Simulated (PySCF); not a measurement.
Ligand exchange on a metal centre used in film growth or etching (Hf OH-NH2). Gas-phase values, no solvent. One relaxed conformer stands for each flexible species; it need not be the lowest.

Level of theory: PySCF with PBE-D3(BJ)/def2-TZVP // BP86-D3(BJ)/def2-SVP. 

```json
[
 {"species": "0 of 4 OH replaced by NH2 ([Hf(OH)4])", "LUMO (eV)": "-0.62", "mean distance from the central atom to its bonded neighbours (Å)": "1.942"},
 {"species": "2 of 4 OH replaced by NH2", "LUMO (eV)": "-0.65", "mean distance from the central atom to its bonded neighbours (Å)": "2.006"},
 {"species": "3 of 4 OH replaced by NH2", "LUMO (eV)": "-0.57", "mean distance from the central atom to its bonded neighbours (Å)": "2.031"},
 {"species": "4 of 4 OH replaced by NH2", "LUMO (eV)": "-0.57", "mean distance from the central atom to its bonded neighbours (Å)": "2.059"}
]
```
